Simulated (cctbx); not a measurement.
# Finding the light atoms

Cell a = 9.2260 Å, b = 9.2260 Å, c = 13.1300 Å, α = 90.00°, β = 90.00°, γ = 90.00°; space group P4_2mc (no. 105); content Te24 P4 Si2 Li20. The heavier atoms are placed; Li is still missing.

Simulated single-crystal data (cctbx): Mo Kα, λ = 0.71073 Å, to d = 0.75 Å, 50 % of the full sphere, strongest reflection 5000 counts, noise from counting, a 6 % proportional error and a noise floor of 4 counts (s.d.); no absorption.

Refinement without Li (map in e/Å³):

```text
Rint 0.074, 1524 unique reflections to 0.75 A
cycle     R1     wR2    GooF  max shift (A)
   1  0.1591  0.3329   4.117   0.06405
   3  0.0410  0.0936   1.158   0.00009
final R1 0.0410 wR2 0.0936 GooF 1.158  parameters 24  data/parameter 63.5
atom        x        y        z      Ueq    occ   su(xyz)  su(Uiso or U11)
Te1    0.30171  0.50000  0.20253   0.0058  1.000  0.00014  0.0003
Te2    0.18838  0.00000  0.27562   0.0041  1.000  0.00014  0.0003
Te3    0.69920  0.50000  0.90005   0.0058  1.000  0.00015  0.0003
Te4    0.81140  0.00000  0.59153   0.0044  1.000  0.00014  0.0003
Te5    0.81107  0.50000  0.59755   0.0042  1.000  0.00014  0.0002
Te6    0.69568  0.00000  0.91215   0.0050  1.000  0.00014  0.0002
P1     0.50000  0.00000  0.00295   0.0082  1.000  0.00073  0.0011
P2     0.00000  0.00000  0.18660   0.0122  1.000  0.00068  0.0015
Si1    0.50000  0.50000  0.30086   0.0057  1.000  0.00068  0.0013
difference map: max 8.28 min -2.37 rms 0.51
Q1    0.5000  0.5000  0.0528    2    8.34  2.69 A from Te1
Q2    0.0000  0.0000  0.4382    2    5.44  2.66 A from Te4
Q3    0.2602  0.2799  0.0391    8    4.43  2.49 A from Te5
Q4    0.2293  0.2784  0.2938    8    3.27  2.46 A from Te1
Q5    0.0000  0.1716  0.6429    4    2.38  1.68 A from P2
Q6    0.5000  0.5000  0.3381    2    2.36  0.49 A from Si1
Q7    0.0355  0.2328  0.0916    8    1.97  0.52 A from Te4
Q8    0.0000  0.5000  0.2512    2    1.86  2.78 A from Te6
```

Simulated single-crystal data (cctbx): neutrons of λ = 1.17 Å, to d = 0.7 Å, 50 % of the full sphere, strongest reflection 5000 counts, noise from counting, a 6 % proportional error and a noise floor of 4 counts (s.d.); no absorption.

Refinement without Li (map in fm/Å³; only maxima are listed):

```text
Rint 0.061, 1869 unique reflections to 0.70 A
cycle     R1     wR2    GooF  max shift (A)
   1  0.2453  0.5138   7.806   0.04418
   3  0.1717  0.3900   5.925   0.00007
final R1 0.1717 wR2 0.3900 GooF 5.925  parameters 24  data/parameter 77.9
atom        x        y        z      Ueq    occ   su(xyz)  su(Uiso or U11)
Te1    0.30260  0.50000  0.20328   0.0041  1.000  0.00047  0.0008
Te2    0.18836  0.00000  0.27534   0.0052  1.000  0.00052  0.0008
Te3    0.69785  0.50000  0.90083   0.0055  1.000  0.00054  0.0009
Te4    0.81192  0.00000  0.59165   0.0040  1.000  0.00050  0.0008
Te5    0.81081  0.50000  0.59758   0.0032  1.000  0.00045  0.0008
Te6    0.69517  0.00000  0.91247   0.0036  1.000  0.00045  0.0007
P1     0.50000  0.00000  0.00408   0.0055  1.000  0.00066  0.0010
P2     0.00000  0.00000  0.18487   0.0133  1.000  0.00074  0.0014
Si1    0.50000  0.50000  0.30042   0.0077  1.000  0.00083  0.0014
difference map: max 5.58 min -13.59 rms 0.59
Q1    0.0000  0.0000  0.1853    2    5.63  0.01 A from P2
Q2    0.2922  0.5000  0.1974    4    4.71  0.12 A from Te1
Q3    0.2848  0.5000  0.8976    4    4.54  0.17 A from Te3
Q4    0.5000  0.5000  0.2958    2    4.49  0.06 A from Si1
Q5    0.0000  0.1935  0.0933    4    4.34  0.05 A from Te4
Q6    0.0000  0.2916  0.4167    4    4.05  0.13 A from Te6
Q7    0.0000  0.5000  0.5058    2    3.88  0.02 A from P1
Q8    0.1837  0.5000  0.6009    4    3.82  0.07 A from Te5
```

**Question.** Where is Li, and which data fix it better?

Li sits at (0.7446, 0.7220, 0.0388), (1/2, 1/2, 0.0467), (0, 0, 0.4400) and (0.7274, 0.7702, 0.7938). Adding it takes R1 from 0.041 to 0.034 with X-rays and from 0.172 to 0.030 with neutrons. Its largest coordinate s.u. is 0.00395 with X-rays and 0.00032 with neutrons, so neutrons fix it better in these data. In the X-ray map Q1, Q2, Q3 and Q4 mark it. No listed neutron peak is on it. Natural Li has a negative scattering length, so it shows as a hole in the neutron map (minimum -13.6), not among the maxima.

Final neutron refinement:

```text
Rint 0.061, 1869 unique reflections to 0.70 A
cycle     R1     wR2    GooF  max shift (A)
   1  0.1603  0.3410   5.197   0.04322
   2  0.0305  0.0699   1.066   0.00008
final R1 0.0305 wR2 0.0699 GooF 1.066  parameters 36  data/parameter 51.9
atom        x        y        z      Ueq    occ   su(xyz)  su(Uiso or U11)
Te1    0.30172  0.50000  0.20285   0.0057  1.000  0.00008  0.0001
Te2    0.18821  0.00000  0.27580   0.0048  1.000  0.00008  0.0001
Te3    0.69899  0.50000  0.90034   0.0061  1.000  0.00008  0.0001
Te4    0.81124  0.00000  0.59181   0.0048  1.000  0.00008  0.0001
Te5    0.81103  0.50000  0.59788   0.0046  1.000  0.00008  0.0001
Te6    0.69571  0.00000  0.91244   0.0049  1.000  0.00008  0.0001
P1     0.50000  0.00000  0.00277   0.0079  1.000  0.00011  0.0002
P2     0.00000  0.00000  0.18580   0.0119  1.000  0.00012  0.0002
Si1    0.50000  0.50000  0.30103   0.0066  1.000  0.00012  0.0002
Li1    0.74457  0.72231  0.03961   0.0078  1.000  0.00018  0.0003
Li2    0.50000  0.50000  0.04734   0.0099  1.000  0.00030  0.0006
Li3    0.00000  0.00000  0.44008   0.0128  1.000  0.00032  0.0006
Li4    0.72703  0.77036  0.79435   0.0112  1.000  0.00020  0.0003
difference map: max 0.53 min -0.72 rms 0.09
Q1    0.3426  0.5000  0.9167    4    0.56  0.44 A from Te3
Q2    0.0000  0.2348  0.0913    4    0.54  0.42 A from Te4
Q3    0.2589  0.5000  0.8894    4    0.53  0.41 A from Te3
Q4    0.0000  0.1339  0.7896    4    0.46  0.53 A from Te2
Q5    0.2441  0.5000  0.5928    4    0.43  0.51 A from Te5
Q6    0.0000  0.1453  0.0940    4    0.43  0.40 A from Te4
```

This is a model crystal, built by substitution and not relaxed, with assumed displacement parameters.

Wall times in the study that this comes from, which may hold more runs than are used here (cctbx, Li10SiTe12P2), all on 1 thread of Arm Neoverse N1, shared host:

| run | runs | wall time |
| --- | --- | --- |
| simulated reflections | 2 | 0.46 to 0.48 s each |
| refinement | 4 | 0.7 to 1.1 s each |

[Middle refinement cycles are left out of these outputs.]

[Logs are printed without paths, hosts, clocks, repeated set-up lines and the standing remarks that a program may print on its own settings, such as how far it seeks lower states.]
